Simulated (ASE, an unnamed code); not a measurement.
# A ladder of settings on H-capped BAs nanowire along [111] (272 atoms), part 3 of 3

Aim: see how far forces, energy and gap of H-capped BAs nanowire along [111] (272 atoms) move when the settings change, and what each change costs. A setting counts as converged where the r.m.s. difference of forces stays under 1 % of the r.m.s. force.

unnamed code; Kohn-Sham DFT, PBE, PAW (set soft_2), plane waves.

The cell: 76 B, 76 As and 120 H. Beside vacuum, support functions can miss their usual error bounds without a warning. Sampling is at Γ alone, for a cell whose periodic width is 33 Å.

So far. Step 9 (Own harder PAW set (800 eV)): Forces differ from the reference by 2.6 meV/Å r.m.s., 0.48 % of their size. It took 15 s and 12 cycles; the reference's time can't be set against it, since the two runs asked for unlike analyses. Step 10 (Support functions medium): Forces differ from the reference by 1.8 meV/Å r.m.s., 0.34 % of their size, within a tolerance of 1 %; the energy by -1.8 meV/atom.

**11. Accuracy high**

The program's preset is set to high. The cutoff stays at 420 eV, so this doesn't test the plane-wave basis.

This step: Kohn-Sham DFT, PBE, PAW (set soft_2), plane waves (unnamed code).

Contents of input.yaml:

```yaml
crystal:
  lattice:
    - [19.23785, 0.0, 0.0]
    - [0.0, 20.35582, 0.0]
    - [0.0, 0.0, 33.09603]
  atoms:
    [... the 272 atom lines of step 2 ...]
kpoints:
  mp_grid: { grid: [1, 1, 1] }
hamiltonian:
  xc: pbe
scf:
  occupations: { method: gaussian, width: 0.05 }
output:
  forces: true
  populations: true
  dos:
    method: { smearing: { sigma: 0.1 } }
    de: 0.1
    projected: { site_lists: { As: [As], B: [B], H: [H] } }
  eigenvalues: true
accuracy: high
```

The run is started by

```bash
$ dft run input.yaml --threads 32 --pin off --max-ram 143360MiB --backend cuda --events-out ev --progress --plain --runs-dir out
```

Numbers of over 12 decimals in the logs are rounded to 6 here.

What it wrote:

```text
[...]
GPU FFT provider: cuFFT
GPU libraries: cuBLAS 13.8.1, cuFFT 12.4.0, cuSOLVER 12.3.2
[...]
Crystal: 272 atoms, lattice volume = 12960.479 Å³
Basis set: ecut = 420 eV, 253259 PW (Γ), exchange–correlation on 300×320×500 points (8 copies of the dense FFT grid, shifted against one another)
Bands: 1016, of which v1, the nominal top of the filled ones, is band 744 counted from 1 (743 counted from 0)
Symmetry: 1 space group operations
[...]
k-points: 1
[...]
GPU buffer pool allocated for 6000000 grid points (all kernels)
[...]
SCF iter   1: F=—  HF=-382817.802621 eV  |F-HF|=—  |Δ(HF+E_count)|=         —  Δρ=2.19e-3  dr2=2.42e0  ethr=1.77e-3  ⟨swp⟩=6.0  Hψ=4263  notcnv=0  defer=153
[...]
SCF iter   9: F=—  HF=-382817.451422 eV  |F-HF|=—  |Δ(HF+E_count)|=   2.10e-6  Δρ=9.68e-7  dr2=1.46e-7  ethr=8.06e-11  ⟨swp⟩=2.0  Hψ=1126  notcnv=0  defer=254
SCF iter  10: F=-382817.451422 eV  HF=-382817.451422 eV  |F-HF|=8.15e-10  |Δ(HF+E_count)|=   3.26e-7  Δρ=3.66e-7  dr2=3.59e-8  ethr=6.72e-12  ⟨swp⟩=22.0  Hψ=6223  notcnv=0
SCF 1 converged in 10 iterations: F = -382817.451422 eV  dr2 = 3.59e-8
[...]
SCF converged after 10 iterations
Free energy (F): -382817.451422 eV
[...]
Internal energy: -382817.451422 eV  (E = F + TS)
E sigma→0 (E₀):  -382817.451422 eV
Fermi energy:    -0.803938 eV
[...]
Σ components = -382817.451422   (vs F -382817.451422, Δ=0.00e0)
--- Forces (eV/Å), atoms counted from 1 ---
[... 272 lines of forces left out ...]
  max |Σ_I F_I| component: 8.74e-5 eV/Å
--- Band table (eV) ---
[... left out ...]
--- Löwdin populations: 272 sites ---
  site symbol       q [e]
[... 272 lines, one an atom, left out ...]
  spilling = 0.004847 (of n_electrons = 1488.000000)
```

Wall time 6.6 s (1 × NVIDIA GB200 with 32 threads of Arm Neoverse V2, shared host); peak memory 3.7 GiB; 29 s of CPU time.

That memory is the host's; the program planned up to 32 GiB on the GPU.

Forces differ from the reference by 0 meV/Å r.m.s., 1.0e-4 % of their size. The change had no effect here: energy, forces and cycles are those of the reference.

**12. Another try, on a changed input**

A doubtful change is made on purpose, to see how the program answers.

This step: Kohn-Sham DFT, PBE, PAW (set soft_2), localised support functions (medium) (unnamed code).

input.yaml, the sections that differ from step 11:

```yaml
scf:
  occupations: { method: gaussian, width: 0.05 }
  eigensolver: { kind: { support_functions: { accuracy: medium, radius: 2.0 } } }
  mixing: { beta: 0.2 }
  max_iter: 50
output:
  forces: true
# crystal, kpoints, hamiltonian: as in step 11
# accuracy: removed
```

What it wrote:

```text
Warning: scf.eigensolver.kind.support_functions: disabling space-group detection — the functions' gradient is summed over unrotated k-points, so no spatial operation reduces the k-mesh or symmetrises the density; time reversal is kept, so that k and −k are solved as one point where they differ and the mesh holds both, and exact exchange and, on two spinor components, a DFT+U term hold to it where the run has them: [...]
settings of this run that can trade accuracy for cost: scf.eigensolver.kind.support_functions [...]
Engine: dft, aarch64-unknown-linux-gnu
Pseudopotentials: kind: paw
Pseudopotential: B, paw, valence charge 3, recommended cutoff 420 eV (normal), B.paw
Pseudopotential: As, paw, valence charge 15, recommended cutoff 420 eV (normal), As.paw
Pseudopotential: H, paw, valence charge 1, recommended cutoff 420 eV (normal), H.paw
[... 5 lines on functional and potentials left out ...]
device memory: the entry about to start is reckoned to put 2.9 GiB on a device that reports 182.5 GiB free
Error: SCF: the radius of support functions is under 3.65 Å, the least for these sites at the functions' level (scf.eigensolver.kind.support_functions.accuracy). Use scf.eigensolver.kind: auto, or type scf.eigensolver.kind.support_functions.radius at least as long, [...]
```

It took 1.2 s on 1 × NVIDIA GB200 with 32 threads; peak memory 1.2 GiB.

That memory is the host's; the program planned up to 2.9 GiB on the GPU.

The program refuses radii under 3.65 Å for these atoms at this level.

**13. With basis.ecutrho_ratio = 8 and scf.initial_density.chi_scale = 0.0**

Changed here: basis.ecutrho_ratio = 8 and scf.initial_density.chi_scale = 0.0.

This step: Kohn-Sham DFT, PBE, PAW (set soft_2), plane waves (unnamed code).

input.yaml, the sections that differ from step 12:

```yaml
scf:
  occupations: { method: gaussian, width: 0.05 }
  initial_density: { chi_scale: 0.0 }
output:
  forces: true
  populations: true
  dos:
    method: { smearing: { sigma: 0.15 } }
    de: 0.1
    projected: { site_lists: { As: [As], B: [B], H: [H] } }
  eigenvalues: true
basis:
  ecutrho_ratio: 8
# crystal, kpoints, hamiltonian: as in step 12
```

What it wrote:

```text
[...]
GPU FFT provider: cuFFT
GPU libraries: cuBLAS 13.8.1, cuFFT 12.4.0, cuSOLVER 12.3.2
[...]
Crystal: 272 atoms, lattice volume = 12960.479 Å³
Basis set: ecut = 420 eV, 253259 PW (Γ), exchange–correlation on 384×400×640 points (8 copies of the dense FFT grid, shifted against one another)
Bands: 1016, of which v1, the nominal top of the filled ones, is band 744 counted from 1 (743 counted from 0)
Symmetry: 1 space group operations
[...]
k-points: 1
[...]
GPU buffer pool allocated for 12288000 grid points (all kernels)
[...]
SCF iter   1: F=—  HF=-382926.245424 eV  |F-HF|=—  |Δ(HF+E_count)|=         —  Δρ=4.32e-2  dr2=3.21e2  ethr=3.10e-3  ⟨swp⟩=7.0  Hψ=4166  notcnv=0  defer=143
[...]
SCF iter  11: F=—  HF=-382817.451414 eV  |F-HF|=—  |Δ(HF+E_count)|=   2.26e-6  Δρ=1.86e-6  dr2=5.58e-7  ethr=2.85e-10  ⟨swp⟩=2.0  Hψ=1328  notcnv=0  defer=254
SCF iter  12: F=-382817.451414 eV  HF=-382817.451414 eV  |F-HF|=6.20e-8  |Δ(HF+E_count)|=   5.55e-7  Δρ=6.17e-7  dr2=4.61e-8  ethr=6.72e-12  ⟨swp⟩=19.0  Hψ=7109  notcnv=0
SCF 1 converged in 12 iterations: F = -382817.451414 eV  dr2 = 4.61e-8
[...]
SCF converged after 12 iterations
Free energy (F): -382817.451414 eV
[...]
Internal energy: -382817.451414 eV  (E = F + TS)
E sigma→0 (E₀):  -382817.451414 eV
Fermi energy:    -0.803941 eV
[...]
Σ components = -382817.451414   (vs F -382817.451414, Δ=0.00e0)
--- Forces (eV/Å), atoms counted from 1 ---
[... 272 lines of forces left out ...]
  max |Σ_I F_I| component: 3.19e-4 eV/Å
--- Band table (eV) ---
[... left out ...]
--- Löwdin populations: 272 sites ---
  site symbol       q [e]
[... 272 lines, one an atom, left out ...]
  spilling = 0.004847 (of n_electrons = 1488.000000)
```

Wall time 8 s (1 × NVIDIA GB200 with 32 threads); peak memory 5.1 GiB; 36 s of CPU time.

That memory is the host's; the program planned up to 35.4 GiB on the GPU.

Forces differ from the reference by 0.006 meV/Å r.m.s., 0.0012 % of their size, well within a tolerance of 1 %.

**14. Cost against change**

Each row is set against the plane-wave reference (Kohn-Sham DFT, PBE, PAW (set soft_2), plane waves; r.m.s. force component 0.532 eV/Å). Energies are set beside the reference only for runs with its functional, potentials and electron count. Times are for 1 × NVIDIA GB200 with 32 threads of Arm Neoverse V2, shared host. The reference's time includes grids, which some other runs skip.

| run | Δ force, r.m.s. (meV/Å) | share of r.m.s. force (%) | Δ energy (meV/atom) | Δ gap (eV) | cycles | time | host memory (GiB) |
| --- | --- | --- | --- | --- | --- | --- | --- |
| reference | - | - | - | - | 10 | 8.2 s | 3.6 |
| cutoff 250 eV | 74.3 | 14.0 | 264 | 0.0171 | 10 | 4.4 s | 2.2 |
| spin polarised § | 0.005 | 0.001 | 0 | 0 | 14 | 8.5 s | 3.6 |
| cutoff 200 eV | 118 | 22.1 | 1535 | 0.0282 | 12 | 3.8 s | 1.9 |
| support functions high | 1.94 | 0.365 | -1.80 | -2.0e-4 | 20 | 12 s | 5.8 |
| functional PBE0 | 85.3 | 16.0 | - | 1.49 | 20 | 1.7 min | 10 |
| functional r2SCAN (500 eV) | 91.2 | 17.2 | - | 0.300 | 10 | 12 s | 4.3 |
| own harder PAW set (800 eV) | 2.56 | 0.481 | - | 0.002 | 12 | 15 s | 7.5 |
| support functions medium | 1.83 | 0.344 | -1.79 | -3.0e-4 | 15 | 7.8 s | 4.0 |
| accuracy high | 0 | 1.0e-4 | 0 | 0 | 10 | 6.6 s | 3.7 |
| basis.ecutrho_ratio = 8 and scf.initial_density.chi_scale = 0.0 | 0.006 | 0.0012 | 0 | 0 | 12 | 8 s | 5.1 |

§ No starting moments were typed, so this run doesn't test for magnetism.

**15. What the reference run shows**

The comparisons rest on this run, so its electronic structure is set out here.

Length of the force by element:

| element | coordination | atoms | mean length of the force (eV/Å) | spread | least | most |
| --- | --- | --- | --- | --- | --- | --- |
| As | all | 76 | 1.03 | 0.437 | 0.136 | 2.52 |
| B | all | 76 | 0.917 | 0.405 | 0.191 | 2.35 |
| H | all | 120 | 0.586 | 0.388 | 0.0706 | 2.02 |

Löwdin charges by element (they lack the spilled electrons, 0.027 e an atom on average):

| element | coordination | atoms | mean charge (e) | spread | least | most |
| --- | --- | --- | --- | --- | --- | --- |
| As | all | 76 | 0.618 | 0.0134 | 0.584 | 0.652 |
| B | all | 76 | -0.597 | 0.015 | -0.637 | -0.568 |
| H | all | 120 | 0.0465 | 0.0246 | -0.0092 | 0.101 |

By region:

| region | atoms | mean length of the force (eV/Å) |
| --- | --- | --- |
| wire | 152 | 0.973 |
| hydrogen | 120 | 0.586 |

States in the cell by windows of 1 eV, zero at the Fermi level; some projections on atomic orbitals stand beside the total:

| from (eV) | to (eV) | total | As p | B p | H s | B s | As s |
| --- | --- | --- | --- | --- | --- | --- | --- |
| -14 | -13 | 54.0 | 2.9 | 8.3 | 5.0 | 7.1 | 30.2 |
| -13 | -12 | 62.7 | 2.4 | 13.0 | 4.6 | 5.0 | 37.4 |
| -12 | -11 | 3.2 | 0.1 | 0.7 | 0.2 | 0.2 | 2.0 |
| -11 | -10 | 0.0 | 0.0 | 0.0 | 0.0 | 0.0 | 0.0 |
| -10 | -9 | 2.8 | 1.1 | 0.2 | 0.5 | 0.9 | 0.0 |
| -9 | -8 | 99.4 | 39.1 | 7.4 | 16.6 | 31.4 | 3.4 |
| -8 | -7 | 45.1 | 16.2 | 5.7 | 12.5 | 6.8 | 3.1 |
| -7 | -6 | 58.6 | 24.7 | 13.1 | 15.8 | 2.7 | 1.3 |
| -6 | -5 | 83.5 | 33.2 | 27.4 | 17.2 | 2.6 | 2.0 |
| -5 | -4 | 108.3 | 39.8 | 44.4 | 18.5 | 2.4 | 2.1 |
| -4 | -3 | 90.1 | 35.9 | 40.7 | 11.3 | 1.1 | 0.7 |
| -3 | -2 | 78.0 | 31.8 | 35.9 | 8.4 | 0.7 | 0.5 |
| -2 | -1 | 10.3 | 4.3 | 4.6 | 1.0 | 0.1 | 0.1 |
| -1 | 1 | 0.0 | 0.0 | 0.0 | 0.0 | 0.0 | 0.0 |
| 1 | 2 | 42.7 | 8.6 | 8.3 | 10.3 | 4.0 | 5.5 |
| 2 | 3 | 111.8 | 21.2 | 25.5 | 19.6 | 9.5 | 12.8 |
| 3 | 4 | 161.7 | 32.4 | 28.2 | 12.7 | 12.4 | 8.2 |

Between -26 and -14 eV lie 32 more states.

The stored curve holds about 728 of the 1488 electrons; the rest, give or take the few that broadening carries across the Fermi level, lie in deeper levels below its range.

Not all projections were asked for or kept, so they needn't add up to the total.

The levels nearest the highest filled one (over half full), pooled over k-points and spins:

| level less the highest filled one (eV) | occupation |
| --- | --- |
| -0.615 | 2 |
| -0.588 | 2 |
| -0.562 | 2 |
| -0.447 | 2 |
| -0.441 | 2 |
| 0 | 2 |
| 2.89 | 0 |
| 2.90 | 0 |
| 2.92 | 0 |
| 2.93 | 0 |
| 2.95 | 0 |
| 2.96 | 0 |

Mean Löwdin charges: As +0.62, B -0.60, H +0.05 e (they miss 0.48 % of the electrons, so they add up to more than the cell's charge).

**16. Local order**

Bonds and neighbours are counted at the geometry of the runs.

Normalised to the volume that the atoms fill. Pair distribution functions g(r), in bins of 0.2 Å:

| r (Å) | total | H-H | H-As | H-B | As-As | As-B | B-B |
| --- | --- | --- | --- | --- | --- | --- | --- |
| 1.10 | 1.47 | 0.00 | 0.00 | 5.95 | 0.00 | 0.00 | 0.00 |
| 1.30 | 0.67 | 0.00 | 0.00 | 2.69 | 0.00 | 0.00 | 0.00 |
| 1.50 | 1.27 | 0.00 | 5.17 | 0.00 | 0.00 | 0.00 | 0.00 |
| 1.70 | 0.02 | 0.00 | 0.08 | 0.00 | 0.00 | 0.00 | 0.00 |
| 1.90 | 0.18 | 0.81 | 0.00 | 0.00 | 0.00 | 0.16 | 0.00 |
| 2.10 | 2.82 | 0.00 | 0.00 | 0.00 | 0.00 | 18.10 | 0.00 |
| 2.30 | 0.00 | 0.00 | 0.00 | 0.00 | 0.00 | 0.00 | 0.00 |
| 2.50 | 0.12 | 0.62 | 0.00 | 0.00 | 0.00 | 0.00 | 0.00 |
| 2.70 | 1.55 | 2.52 | 4.31 | 0.00 | 0.00 | 0.00 | 0.00 |
| 2.90 | 0.86 | 0.00 | 0.00 | 3.49 | 0.00 | 0.00 | 0.00 |
| 3.10 | 0.07 | 0.15 | 0.00 | 0.15 | 0.00 | 0.00 | 0.00 |
| 3.30 | 3.01 | 4.81 | 0.00 | 0.28 | 13.00 | 0.00 | 12.76 |
| 3.50 | 1.73 | 0.66 | 1.20 | 3.23 | 3.17 | 0.00 | 3.38 |
| 3.70 | 0.98 | 0.45 | 2.84 | 0.77 | 0.00 | 0.00 | 0.00 |
| 3.90 | 1.61 | 0.40 | 0.00 | 0.00 | 0.00 | 9.86 | 0.00 |
| 4.10 | 0.20 | 0.00 | 0.29 | 0.08 | 0.00 | 0.69 | 0.00 |
| 4.30 | 0.51 | 0.00 | 1.17 | 0.89 | 0.00 | 0.00 | 0.00 |
| 4.50 | 0.56 | 0.31 | 0.00 | 2.02 | 0.00 | 0.00 | 0.00 |
| 4.70 | 0.85 | 0.76 | 1.43 | 0.00 | 2.37 | 0.00 | 2.17 |
| 4.90 | 0.23 | 0.33 | 0.18 | 0.00 | 0.66 | 0.00 | 0.85 |
| 5.10 | 0.58 | 0.24 | 1.06 | 0.00 | 0.00 | 1.76 | 0.00 |
| 5.30 | 0.97 | 0.32 | 0.34 | 1.31 | 0.00 | 3.20 | 0.00 |
| 5.50 | 0.75 | 0.83 | 1.13 | 1.27 | 0.00 | 0.00 | 0.00 |
| 5.70 | 0.44 | 0.45 | 0.50 | 0.81 | 0.27 | 0.00 | 0.19 |
| 5.90 | 1.75 | 1.27 | 0.84 | 1.15 | 6.49 | 0.00 | 6.54 |
| 6.10 | 0.59 | 0.00 | 1.41 | 0.10 | 0.00 | 1.41 | 0.00 |
| 6.30 | 0.59 | 0.47 | 0.00 | 0.67 | 0.00 | 2.12 | 0.00 |
| 6.50 | 0.37 | 0.57 | 0.00 | 1.04 | 0.00 | 0.00 | 0.00 |

Bonds by pair of elements; cutoffs follow the first minimum of g(r), held within bounds set by covalent radii, and pairs that aren't listed don't count as bonded:

| pair A-B | cutoff (Å) | bonds | mean length (Å) | spread (Å) | shortest (Å) | B about A | A about B |
| --- | --- | --- | --- | --- | --- | --- | --- |
| H-As | 1.88 | 60 | 1.52 | 0.033 | 1.45 | 0.5 | 0.789 |
| H-B | 1.44 | 60 | 1.19 | 0.027 | 1.13 | 0.5 | 0.789 |
| As-B | 2.48 | 244 | 2.07 | 0.029 | 2.00 | 3.21 | 3.21 |

How many atoms have how many bonded neighbours:

| element | mean | 1 | 4 |
| --- | --- | --- | --- |
| As | 4 | 0 | 76 |
| B | 4 | 0 | 76 |
| H | 1 | 120 | 0 |

By these cutoffs all As atoms have 4, all B atoms have 4 and all H atoms have 1 bonded neighbour.

Local excerpt of 8 atoms (numbers count through the whole input) about As42, which bears the longest force; x, y, z are measured from there.

| atom | x | y | z | distance (Å) | bonds | Löwdin charge (e) | Fx | Fy | Fz (eV/Å) |
| --- | --- | --- | --- | --- | --- | --- | --- | --- | --- |
| As42 | 0.00 | 0.00 | 0.00 | 0.00 | 4 | 0.60 | 0.60 | -2.21 | -1.05 |
| H188 | 0.01 | 1.36 | 0.49 | 1.44 | 1 | 0.04 | -0.03 | 1.35 | 0.55 |
| B45 | -1.65 | -1.00 | 0.67 | 2.04 | 4 | -0.58 | -0.69 | 0.04 | 0.61 |
| B41 | 0.03 | -0.02 | -2.09 | 2.09 | 4 | -0.60 | 0.99 | 0.05 | 0.98 |
| B113 | 1.73 | -1.00 | 0.69 | 2.11 | 4 | -0.59 | -0.60 | 0.43 | 0.08 |
| H187 | -0.91 | 0.52 | -2.46 | 2.67 | 1 | 0.08 | -1.35 | 0.72 | -0.52 |
| H191 | -2.64 | -0.43 | 0.32 | 2.69 | 1 | 0.09 | -0.09 | -0.03 | -0.16 |
| As40 | 0.01 | -1.96 | -2.74 | 3.37 | 4 | 0.63 | 0.11 | -0.47 | -0.23 |

The column of bonds counts only the pairs H-As within 1.88 Å, H-B within 1.44 Å, As-B within 2.48 Å; other neighbours, such as metal atoms beside each other in a compound, aren't counted, and periodic images can show an atom twice.

**17. Outcome**

| Quantity | Value |
| --- | --- |
| free energy per atom | -1407.4171 eV/atom |
| r.m.s. force component | 0.5316 eV/Å |
| gap (highest filled to lowest empty level) | 2.886 eV |
| wall time of the 11 DFT runs | 3.1 min |

Tightening the reference moves its forces by 1.0e-4 % with the preset high at the same cutoff, within the tolerance. No finished run tests a higher cutoff or a denser k-mesh on its own, so convergence there is open. Of the other numerical variants, basis.ecutrho_ratio = 8 and scf.initial_density.chi_scale = 0.0 (0.0012 %), support functions medium (0.34 %) and support functions high (0.36 %) stay within 1 % of the reference; cutoff 250 eV (14 %) and cutoff 200 eV (22 %) lie over 1 %. Accuracy high had no effect here: forces stay within 0.002 meV/Å and the energy within 0.002 meV/atom. Among the changes of functional, dispersion, potentials or spin set against this reference that can be judged, functional r2SCAN (500 eV) moves the forces most, by 91 meV/Å r.m.s. (17 %). Left aside here: spin polarised (0.005 meV/Å). Differences between support functions and plane waves include what basis error the plane-wave run still has. The gap changes by +1.49 eV with PBE0.

Between filled and empty levels lie 2.89 eV (at Γ alone); a semilocal functional tends to put such gaps too low. Counting bonds as in the table, all As atoms have 4, all B atoms have 4 and all H atoms have 1 bonded neighbour.

Caveats: In the spin-polarised runs the search for a state of lower energy was switched off. The geometry was built by rule and isn't relaxed at this level: its force components are 0.53 eV/Å r.m.s.

[Logs are printed without paths, hosts, clocks, repeated set-up lines and the standing remarks that a program may print on its own settings, such as how far it seeks lower states.]

[Hosts, paths, dates, database ids (printed as entryN), source tags and the programs' standing remarks are cut or masked in the printed files.]
